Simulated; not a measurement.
**ScCuSO (built on the sites of a database entry of ScCuS2): following an unstable mode**

Which phase does ScCuSO (built on the sites of a database entry of ScCuS2) fall into along its unstable mode, and how much energy does it gain?

Calculated with an electronic-structure code; DFT LDA, scalar-relativistic, plane waves, norm-conserving pseudopotentials.

The structure was built from a prototype and need not be the compound's stable phase.

### Step 1. Starting point

Symmetry: P3m1, No. 156, trigonal system. Conventional cell: a = 3.327 Å, b = 3.327 Å, c = 5.732 Å, α = 90.00°, β = 90.00°, γ = 120.00°. Sc has 3 O at 2.18 Å and 3 S at 2.46 Å nearest. Nearest to Cu lie 1 S at 2.13 Å and 3 O at 2.18 Å. S has 1 Cu at 2.13 Å and 3 Sc at 2.46 Å nearest. Nearest to O lie 3 Sc at 2.18 Å and 3 Cu at 2.18 Å. Farther neighbours and most contacts between anions are not listed.

Coordinates:

```cif
data_structure
_symmetry_space_group_name_H-M 'P 1'
_symmetry_Int_Tables_number 1
_cell_length_a 3.3270
_cell_length_b 3.3270
_cell_length_c 5.7316
_cell_angle_alpha 90.000
_cell_angle_beta 90.000
_cell_angle_gamma 120.000
_cell_volume 54.94
loop_
_atom_site_label
_atom_site_type_symbol
_atom_site_fract_x
_atom_site_fract_y
_atom_site_fract_z
_atom_site_occupancy
Sc1 Sc 0.00000 0.00000 0.04361 1
Cu2 Cu 0.33333 0.66667 0.40274 1
S3 S 0.33333 0.66667 0.77472 1
O4 O 0.66667 0.33333 0.22173 1
```

### Step 2. Zone-centre response

The cell comes from relaxations at this level that are not shown. The zone centre is the only wavevector solved here; it holds the modes that light can see, as far as symmetry allows. The response to a homogeneous field gives the Born charges and the dielectric tensor.

File input.yaml:

```yaml
crystal:
  lattice:
    - [3.3269663896, -2.639e-06, 0.0]
    - [-1.6634809093, 2.8812387304, 0.0]
    - [0.0, 0.0, 5.7315639064]
  atoms:
    - { symbol: Sc, position: [0.0, 0.0, 0.043609255] }
    - { symbol: Cu, position: [0.3333333333, 0.6666666667, 0.4027407295] }
    - { symbol: S, position: [0.3333333333, 0.6666666667, 0.774721594] }
    - { symbol: O, position: [0.6666666667, 0.3333333333, 0.2217284215] }
kpoints:
  mp_grid: { grid: [15, 15, 8] }
hamiltonian:
  xc: lda
  pseudopotentials: { kind: nc }
scf:
  occupations: { method: fixed }
output:
  eigenvalues: true
phonons:
  method: dfpt
  dielectric: true
  rigid_motions: translations
```

Launch:

```console
$ dft run input.yaml --threads 4 --pin off --max-ram 14336MiB --backend cpu --events-out ev --progress --plain --runs-dir out
```

Log:

```text
Engine: dft, x86_64-unknown-linux-gnu
Pseudopotentials: kind: nc
Pseudopotential: Sc, nc, valence charge 11, recommended cutoff 1061.244064 eV (normal), Sc.nc.paw (PseudoDojo's, or run here from an input of PseudoDojo's: the run reads no file of this project's for it)
Pseudopotential: Cu, nc, valence charge 19, recommended cutoff 1251.723767 eV (normal), Cu.nc.paw (PseudoDojo's, or run here from an input of PseudoDojo's: the run reads no file of this project's for it)
Pseudopotential: S, nc, valence charge 6, recommended cutoff 734.707429 eV (normal), S.nc.paw (PseudoDojo's, or run here from an input of PseudoDojo's: the run reads no file of this project's for it)
Pseudopotential: O, nc, valence charge 6, recommended cutoff 1142.878222 eV (normal), O.nc.paw (PseudoDojo's, or run here from an input of PseudoDojo's: the run reads no file of this project's for it)
Functional definition: SPW92
  exchange = slater_x
  correlation = pw_c
Crystal: 4 atoms, lattice volume = 54.942 Å³
Basis set: ecut = 1251.723767 eV, 5529 PW (Γ), exchange–correlation on 80×80×144 points (8 copies of the dense FFT grid, shifted against one another)
Bands: 26, of which v1, the nominal top of the filled ones, is band 21 counted from 1 (20 counted from 0)
Symmetry: 6 space group operations
k-points: 488 of 1800 (irreducible under 2 space group operations, time reversal used)
Non-local potential: Sc, projectors of the file, l = 0: 2, l = 1: 2, l = 2: 2
Non-local potential: Cu, projectors of the file, l = 0: 2, l = 1: 2, l = 2: 2
Non-local potential: S, projectors of the file, l = 0: 2, l = 1: 2, l = 2: 2
Non-local potential: O, projectors of the file, l = 0: 2, l = 1: 2, l = 2: 1
Initial density: superposition of atomic densities (chi_scale 0.1, normalization cell, long waves kept (reshape's long-wave potential 0.03 eV rms))
Initial wavefunctions: pseudopotential atomic-orbital guess
Functional: x = slater, c = lda
SCF iter   1: F=—  HF=-7228.037815 eV  |F-HF|=—  |Δ(HF+E_count)|=         —  Δρ=1.21e-1  dr2=1.53e1  ethr=3.10e-3  ⟨swp⟩=4.8  Hψ=48357  notcnv=0  defer=1170
preconditioner: auto → Resta (q_TF=auto, 2.609 Å⁻¹)  ε∞=14.5  [insulator: Δε(μ)=0.334 eV  Ē_g=6.962 eV  n_scr=22 (ndim 8)  ℏωp=25.5 eV  f_vac=0.000  ε∞_Penn≈14.5]
SCF iter   2: F=—  HF=-7226.614708 eV  |F-HF|=—  |Δ(HF+E_count)|=    1.42e0  Δρ=7.82e-2  dr2=2.32e0  ethr=3.10e-3  ⟨swp⟩=3.0  Hψ=29727  notcnv=0  defer=1189
SCF iter   3: F=—  HF=-7226.104982 eV  |F-HF|=—  |Δ(HF+E_count)|=   5.10e-1  Δρ=2.00e-2  dr2=5.41e-1  ethr=3.10e-3  ⟨swp⟩=2.4  Hψ=23876  notcnv=0  defer=1427
SCF iter   4: F=—  HF=-7225.982149 eV  |F-HF|=—  |Δ(HF+E_count)|=   1.23e-1  Δρ=1.15e-2  dr2=1.69e-1  ethr=1.29e-3  ⟨swp⟩=2.0  Hψ=18484  notcnv=0  defer=1442
SCF iter   5: F=—  HF=-7225.946634 eV  |F-HF|=—  |Δ(HF+E_count)|=   3.55e-2  Δρ=6.65e-3  dr2=4.07e-2  ethr=4.03e-4  ⟨swp⟩=2.4  Hψ=19601  notcnv=0  defer=1459
SCF iter   6: F=—  HF=-7225.938643 eV  |F-HF|=—  |Δ(HF+E_count)|=   7.99e-3  Δρ=1.99e-3  dr2=3.59e-3  ethr=9.70e-5  ⟨swp⟩=2.1  Hψ=16359  notcnv=0  defer=1460
SCF iter   7: F=—  HF=-7225.938043 eV  |F-HF|=—  |Δ(HF+E_count)|=   6.00e-4  Δρ=1.14e-3  dr2=8.27e-4  ethr=8.55e-6  ⟨swp⟩=2.9  Hψ=20208  notcnv=0  defer=1459
SCF iter   8: F=—  HF=-7225.937904 eV  |F-HF|=—  |Δ(HF+E_count)|=   1.38e-4  Δρ=2.42e-4  dr2=5.36e-5  ethr=1.97e-6  ⟨swp⟩=2.4  Hψ=18059  notcnv=0  defer=1458
SCF iter   9: F=—  HF=-7225.937901 eV  |F-HF|=—  |Δ(HF+E_count)|=   3.30e-6  Δρ=4.90e-5  dr2=1.40e-6  ethr=1.28e-7  ⟨swp⟩=2.2  Hψ=17812  notcnv=0  defer=526
SCF iter  10: F=—  HF=-7225.938083 eV  |F-HF|=—  |Δ(HF+E_count)|=   1.81e-4  Δρ=9.54e-6  dr2=3.66e-8  ethr=3.33e-9  ⟨swp⟩=2.5  Hψ=21114  notcnv=0  defer=488
SCF iter  11: F=—  HF=-7225.938083 eV  |F-HF|=—  |Δ(HF+E_count)|=   2.06e-9  Δρ=3.18e-6  dr2=5.11e-9  ethr=8.70e-11  ⟨swp⟩=2.5  Hψ=20256  notcnv=0  defer=488
SCF iter  12: F=—  HF=-7225.938083 eV  |F-HF|=—  |Δ(HF+E_count)|=  3.04e-10  Δρ=1.07e-6  dr2=6.41e-10  ethr=1.22e-11  ⟨swp⟩=2.0  Hψ=19952  notcnv=0  defer=488
SCF iter  13: F=-7225.938083 eV  HF=-7225.938083 eV  |F-HF|=1.18e-11  |Δ(HF+E_count)|=  5.64e-11  Δρ=2.02e-7  dr2=2.44e-11  ethr=1.00e-12  ⟨swp⟩=15.6  Hψ=89188  notcnv=0
SCF 1 converged in 13 iterations: F = -7225.938083 eV  dr2 = 2.44e-11
NSCF: frozen V_eff on 12 k-points
DFPT response loops at Γ: preconditioner auto → Resta (q_TF=auto, 2.609 Å⁻¹)  ε∞=15.1 (no band partly filled); β = 1.00, the filter's whole step (`scf.mixing.beta` (0.50) is not read by the response loops at its default; to damp them type it under 1.00, their step now; it binds the ground state too); Broyden in place of MSR1
── the response to a field inside a basis, on 26×26×10 k-points: an SCF that follows is theirs, and a resumed run solves both again ──
Bands: 22, of which v1, the nominal top of the filled ones, is band 21 counted from 1 (20 counted from 0)
k-points: 1755 of 6760 (irreducible under 2 space group operations, time reversal used)
Initial density: handed on by an earlier stage of this run
Initial wavefunctions: pseudopotential atomic-orbital guess (no wavefunctions were taken with the density)
Eigensolver: Dense (1755 Hₖ)
SCF iter   1: F=—  HF=-7225.920829 eV  |F-HF|=—  |Δ(HF+E_count)|=         —  Δρ=1.75e-4  dr2=2.03e-6  ethr=1.00e-1
preconditioner: auto → Resta (q_TF=auto, 2.609 Å⁻¹)  ε∞=7.6  [insulator: Δε(μ)=0.342 eV  Ē_g=10.994 eV  n_scr=22 (ndim 8)  ℏωp=28.3 eV  f_vac=0.005  ε∞_Penn≈7.6]
SCF iter   2: F=—  HF=-7225.920830 eV  |F-HF|=—  |Δ(HF+E_count)|=   1.06e-6  Δρ=9.16e-5  dr2=6.52e-7  ethr=4.82e-9
SCF iter   3: F=—  HF=-7225.920831 eV  |F-HF|=—  |Δ(HF+E_count)|=   4.63e-7  Δρ=1.96e-5  dr2=1.39e-7  ethr=1.55e-9
SCF iter   4: F=-7225.920831 eV  HF=-7225.920831 eV  |F-HF|=1.49e-9  |Δ(HF+E_count)|=   2.50e-8  Δρ=5.45e-6  dr2=7.14e-9  ethr=3.30e-10
SCF 1 converged in 4 iterations: F = -7225.920831 eV  dr2 = 7.14e-9
DFPT response loops at Γ: preconditioner auto → Resta (q_TF=auto, 2.609 Å⁻¹)  ε∞=13.2 (no band partly filled); β = 1.00, the filter's whole step (`scf.mixing.beta` (0.50) is not read by the response loops at its default; to damp them type it under 1.00, their step now; it binds the ground state too); Broyden in place of MSR1
WARN: field response: inside a basis, on 26×26×10 points, no mesh in reach settles it: take ε∞, Z* and everything formed from them with what they may err, as stated (eps_inf_uncertainty, zstar_uncertainty_e), and compare with field_mesh: kpoints on a denser kpoints.mp_grid
WARN: field response: ε∞ stands inside a basis, on 26×26×10 points; the force constants stand on the 15×15×8 k-mesh, whose period is 13.50 times the interband length at k = (0.0000, 0.0000, 0.0000), direct gap 0.262 eV, under 14: take them and everything formed from them as unconverged, and compare with a denser kpoints.mp_grid
SCF converged after 13 iterations
Free energy (F): -7225.938083 eV
Harris-Foulkes:  -7225.938083 eV  (|F-HF|=1.18e-11)
Internal energy: -7225.938083 eV  (E = F + TS)
E sigma→0 (E₀):  -7225.938083 eV
Fermi energy:    11.125550 eV
--- Per-component energies (eV) ---
  E_band       = -568.940780
  E_kinetic    = 3265.082627
  E_local      = -7255.460346  (includes V_loc(G=0)·N_el)
  E_nonlocal   = -888.145711
  E_hartree    = 2699.331956
  E_xc         = -1047.269111
  E_vxc        = -1089.081507  (∫ρ·V_xc dr)
  E_ewald      = -3999.477497
  E_smearing   = -0.000000  (= −TS)
  E_closure    = 0.000000  (closes the sum)
  Σ components = -7225.938083   (vs F -7225.938083, Δ=0.00e0)
--- Band table (eV; the first three rows and the last of 488) ---
  k-point 0: bands = [... 17 lower, 9.2871, 9.7406, 11.1256, 11.1256, 11.3875, 13.3276, 13.3276, 13.4652, ... 1 higher]
  k-point 1: bands = [... 17 lower, 9.3188, 9.6100, 11.0706, 11.0706, 11.6797, 13.3172, 13.3172, 13.4835, ... 1 higher]
  k-point 2: bands = [... 17 lower, 9.4064, 9.4154, 10.9289, 10.9289, 12.2682, 13.2961, 13.2961, 13.5659, ... 1 higher]
  k-point 487: bands = [... 17 lower, 9.1991, 9.3679, 9.6606, 10.0103, 12.9420, 13.6004, 14.4567, 14.8282, ... 1 higher]
--- Phonons (Γ-DFPT): 8 representative perturbations + reference, on 488 of 1800 k-points (Σ response iterations 32) ---
  k mesh reduced under 2 symmetry operations, with k and −k counted as one. Each operation leaves every solved perturbation unchanged. A smaller set is not considered because the run solves the response to a homogeneous field
  ASR residual: 3.378e-4 → 0.000e0 eV/Å²; symmetrization residual: 2.830e-4 eV/Å²
  ASR residual per site (eV/Å²): 6.97e-5 3.38e-4 7.72e-5 9.55e-5
  Γ frequencies (cm⁻¹): -102.00 -102.00 0.00 0.00 0.00 240.59 240.59 241.21 274.03 274.03 387.51 473.53
  ε∞ (high-frequency dielectric tensor):
       10.311850    -0.000000    -0.000000
       -0.000000    10.311850     0.000000
       -0.000000     0.000000    10.087409
  softest optical mode at Γ: -102.00 cm⁻¹; the repairs (sum rule, projections) moved no ω² at Γ by more than (7.70 cm⁻¹)²
  Born effective charges Z* (e; rows j = field, columns β = displacement):
    site 0:
         4.33121   -0.00000    0.00000
        -0.00000    4.33121   -0.00000
         0.00000   -0.00000    3.04524
    site 1:
         1.11338   -0.00000    0.00000
        -0.00000    1.11338   -0.00000
         0.00000   -0.00000    0.32218
    site 2:
        -2.14081    0.00000   -0.00000
         0.00000   -2.14081    0.00000
        -0.00000   -0.00000   -1.13201
    site 3:
        -3.30378    0.00000   -0.00000
         0.00000   -3.30378    0.00000
        -0.00000    0.00000   -2.23541
  Z* charge neutrality: 1.925e-3 e pre-enforcement
  solved inside a basis spanned on kpoints, on 26×26×10 k-points, which do not settle them: ε∞ is read to err by 1.9e-1, Z* by 8.7e-2 e (field_mesh: kpoints solves on kpoints); Z* is corrected for what the basis lacks
  optical modes at Γ without the LO–TO term, one row a degenerate level:
      ω (cm⁻¹)  modes    IR ((D/Å)²/amu)
       -102.00      2             5.3576
        240.59      2             1.4605
        241.21      1             0.3924
        274.03      2            51.4112
        387.51      1            10.6686
        473.53      1             1.8637
  optical modes at Γ + LO–TO along q̂ = [1.0000, 0.0000, 0.0000]:
      ω (cm⁻¹)  modes    IR ((D/Å)²/amu)
       -102.00      1             2.6788
        -76.80      1             0.5187
        240.59      1             0.7302
        241.21      1             0.3924
        241.45      1             0.0163
        274.03      1            25.7056
        387.51      1            10.6686
        424.00      1            28.5796
        473.53      1             1.8637
  optical modes at Γ + LO–TO along q̂ = [0.0000, 1.0000, 0.0000]:
      ω (cm⁻¹)  modes    IR ((D/Å)²/amu)
       -102.00      1             2.6788
        -76.80      1             0.5187
        240.59      1             0.7302
        241.21      1             0.3924
        241.45      1             0.0163
        274.03      1            25.7056
        387.51      1            10.6686
        424.00      1            28.5796
        473.53      1             1.8637
  optical modes at Γ + LO–TO along q̂ = [0.0000, 0.0000, 1.0000]:
      ω (cm⁻¹)  modes    IR ((D/Å)²/amu)
       -102.00      2             5.3576
        240.59      2             1.4605
        243.30      1             0.1750
        274.03      2            51.4112
        430.34      1             6.7936
        487.77      1             5.9561
```

Wall time 12 min (4 threads of Intel Xeon 6975P-C (Granite Rapids), shared host); peak memory 13 GiB; 47 min of CPU time.

This step gave:

```yaml
gap_on_the_k_mesh: 0.2620 eV
volume_per_atom: 13.74 Å³
sum_rule_residual_before_enforcement: 3.38e-4 eV/Å²
miss_of_the_charge_sum_rule: 0.001925 e
estimated_error_of_the_dielectric_tensor: 0.1867
estimated_error_of_the_born_charges: 0.08726 e
point_group: 3m
highest_optical_mode_at_the_zone_centre_no_lo_to_term: 473.5 cm⁻¹
lowest_optical_zone_centre_mode: -102 cm⁻¹
mean_high_frequency_dielectric_constant: 10.24
largest_born_charge_third_of_the_trace: 3.903 e
top_of_the_zone_centre_spectrum_with_the_field: 487.8 cm⁻¹
```

Without the LO-TO term. Patterns of degenerate modes are one choice out of their space. The modes at Γ (shares of kinetic energy by element, %) (negative means imaginary):

| mode | frequency (cm⁻¹) | symmetry | Sc % | Cu % | S % | O % |
| --- | --- | --- | --- | --- | --- | --- |
| 1 | -102.0 | E | 13 | 58 | 13 | 16 |
| 2 | -102.0 | E | 13 | 58 | 13 | 16 |
| 3 | 0.0 | acoustic | 29 | 41 | 20 | 10 |
| 4 | 0.0 | acoustic | 29 | 41 | 20 | 10 |
| 5 | 0.0 | acoustic | 29 | 41 | 20 | 10 |
| 6 | 240.6 | E | 14 | 0 | 65 | 21 |
| 7 | 240.6 | E | 14 | 0 | 65 | 21 |
| 8 | 241.2 | A1 | 20 | 53 | 2 | 25 |
| 9 | 274.0 | E | 44 | 1 | 1 | 53 |
| 10 | 274.0 | E | 44 | 1 | 1 | 53 |
| 11 | 387.5 | A1 | 34 | 3 | 1 | 63 |
| 12 | 473.5 | A1 | 17 | 4 | 76 | 2 |

Displacements in mode 2 (-102.0 cm⁻¹), the largest set to 1:
```
Sc1 -0.54 -0.09  0.00
Cu2  0.96  0.17  0.00
S3  -0.65 -0.11  0.00
O4  -1.00 -0.17  0.00
```

Displacements in mode 11 (387.5 cm⁻¹), the largest set to 1:
```
Sc1  0.00  0.00 -0.44
Cu2  0.00  0.00  0.10
S3   0.00  0.00 -0.09
O4   0.00  0.00  1.00
```

Before it was imposed, the acoustic sum rule was missed by 3.4e-4 eV/Å² and the charge sum rule by 0.0019 e. Small misses are needed for a sound result but don't prove that mesh and cutoff are converged. The lowest optical mode is imaginary, 102.0i cm⁻¹, so the energy falls along it.

The log warns of the k mesh: “the force constants stand on the 15×15×8 k-mesh, whose period is 13.50 times the interband length at k = (0.0000, 0.0000, 0.0000), direct gap 0.262 eV, under 14: take them and everything formed from them as unconverged”.

### Step 3. The mode frozen in, largest atomic shift 0 Å

The mode followed lies at Γ with frequency 102.0i cm⁻¹ and is 2-fold degenerate, the softest among the wavevectors solved. At small amplitude the distorted cell has space group no. 8 by a symmetry search on the positions. The undistorted cell that holds it gives the zero of energy on the same k mesh.

input.yaml: that of step 2 with these lines changed.

```diff
@@ -6,3 +6,3 @@
   atoms:
-    - { symbol: Sc, position: [0.0, 0.0, 0.043609255] }
+    - { symbol: Sc, position: [1.0, 0.0, 0.043609255] }
     - { symbol: Cu, position: [0.3333333333, 0.6666666667, 0.4027407295] }
@@ -16,8 +16,6 @@
 scf:
-  occupations: { method: fixed }
+  occupations: { method: gaussian, width: 0.02 }
 output:
+  forces: true
+  stress: true
   eigenvalues: true
-phonons:
-  method: dfpt
-  dielectric: true
-  rigid_motions: translations
```

Log:

```text
[...]
Crystal: 4 atoms, lattice volume = 54.942 Å³
Basis set: ecut = 1251.723767 eV, 5529 PW (Γ)
Bands: 26, of which v1, the nominal top of the filled ones, is band 21 counted from 1 (20 counted from 0)
Symmetry: 6 space group operations
[...]
k-points: 192 of 1800 (time reversal used)
[...]
--- Band table (eV; the first three rows and the last of 192) ---
  k-point 0: bands = [... 17 lower, 9.2871, 9.7406, 11.1255, 11.1255, 11.3876, 13.3276, 13.3276, 13.4652]
  k-point 1: bands = [... 17 lower, 9.3188, 9.6100, 11.0706, 11.0706, 11.6797, 13.3172, 13.3172, 13.4835]
  k-point 2: bands = [... 17 lower, 9.4064, 9.4154, 10.9289, 10.9289, 12.2682, 13.2961, 13.2961, 13.5659]
  k-point 191: bands = [... 17 lower, 8.8316, 9.6217, 9.7452, 9.8575, 13.2586, 13.5205, 14.3778, 15.4482]
[key lines of the parts left out:]
SCF converged after 10 iterations
Free energy (F): -7225.938082 eV
Fermi energy:    11.257082 eV
P = ⅓ Tr σ = -0.0024 GPa (-0.024 kbar)
```

It took 15 s on 4 threads; peak memory 1 GiB; 58 s of CPU time.

Numbers from this step:

```
pressure                         : -0.002401 GPa
energy from the undistorted cell : 0 meV/atom
```

The run ends at a pressure of 0.00 GPa, with forces up to 6.5e-4 eV/Å.

### Step 4. The mode frozen in, largest atomic shift 0.22 Å

The atoms are moved along the unstable eigenvector, the largest shift by 0.22 Å, with the cell fixed.

input.yaml, the sections that differ from step 3:

```yaml
crystal:
  lattice:
    - [3.3269663896, -2.639e-06, 0.0]
    - [-1.6634809093, 2.8812387304, 0.0]
    - [0.0, 0.0, 5.7315639064]
  atoms:
    - { symbol: Sc, position: [1.0205799951, -0.0205799951, 0.043609255] }
    - { symbol: Cu, position: [0.2966609195, 0.7033390805, 0.4027407295] }
    - { symbol: S, position: [0.3581113242, 0.6418886758, 0.774721594] }
    - { symbol: O, position: [0.7048447077, 0.2951552923, 0.2217284215] }
# kpoints, hamiltonian, scf, output: as in step 3
```

Log:

```text
[...]
Crystal: 4 atoms, lattice volume = 54.942 Å³
Basis set: ecut = 1251.723767 eV, 5529 PW (Γ)
Bands: 26, of which v1, the nominal top of the filled ones, is band 21 counted from 1 (20 counted from 0)
Symmetry: 2 space group operations
[...]
k-points: 488 of 1800 (time reversal used)
[...]
--- Band table (eV; the first three rows and the last of 488) ---
  k-point 0: bands = [... 17 lower, 9.1911, 9.7670, 10.8009, 11.2859, 11.6592, 13.2454, 13.4285, 13.6491]
  k-point 1: bands = [... 17 lower, 9.2452, 9.6470, 10.8231, 11.1950, 11.9340, 13.2327, 13.4312, 13.6696]
  k-point 2: bands = [... 17 lower, 9.3963, 9.4773, 10.8605, 10.9606, 12.5081, 13.2060, 13.4378, 13.7538]
  k-point 487: bands = [... 17 lower, 9.1612, 9.2953, 9.4560, 10.2211, 12.4824, 13.7883, 14.6794, 15.2113]
[key lines of the parts left out:]
SCF converged after 10 iterations
Free energy (F): -7225.968837 eV
Fermi energy:    11.472580 eV
P = ⅓ Tr σ = 1.4339 GPa (14.339 kbar)
```

It took 38 s on 4 threads; peak memory 2 GiB; 2.5 min of CPU time.

Numbers from this step:

```
pressure                         : 1.434 GPa
gap on the k-mesh                : 0.3733 eV
energy from the undistorted cell : -7.689 meV/atom
```

The energy, extrapolated to zero smearing, is -7.69 meV/atom against the undistorted cell.

The run ends at a pressure of 1.43 GPa, with forces up to 0.44 eV/Å.

### Step 5. Energy along the mode, all amplitudes (two of the runs are shown above)

An imaginary frequency means negative curvature, so the energy should fall and then rise again as anharmonic terms take over.

This step gave:

```yaml
depth_at_the_lowest_point_sampled: 7.689 meV/atom
largest_atomic_shift_at_that_point: 0.22 Å
```

The energy from the parent by largest shift of an atom, one sign:

| largest shift of an atom, one sign (Å) | energy from the parent (meV/atom) |
| --- | --- |
| 0.000 | 0 |
| 0.040 | -0.742 |
| 0.080 | -2.68 |
| 0.140 | -6.25 |
| 0.220 | -7.69 |
| 0.320 | 4.50 |

Displacement at unit largest shift by atom:

| atom | x (Å) | y (Å) | z (Å) | size |
| --- | --- | --- | --- | --- |
| Sc1 | 0.467 | -0.270 | 0.000 | 0.539 |
| Cu2 | -0.832 | 0.480 | 0.000 | 0.961 |
| S3 | 0.562 | -0.325 | 0.000 | 0.649 |
| O4 | 0.866 | -0.500 | 0.000 | 1.000 |

The lowest of the steps tried is at 0.22 Å, 7.69 meV/atom below the parent; the bottom of the well need not coincide with a step.

(Part 1 of 2 ends here.)

[Logs are printed without paths, hosts, clocks, repeated set-up lines and the standing remarks that a program may print on its own settings, such as how far it seeks lower states.]

[Hosts, paths, dates, database ids (printed as entryN), source tags and the programs' standing remarks are cut or masked in the printed files.]
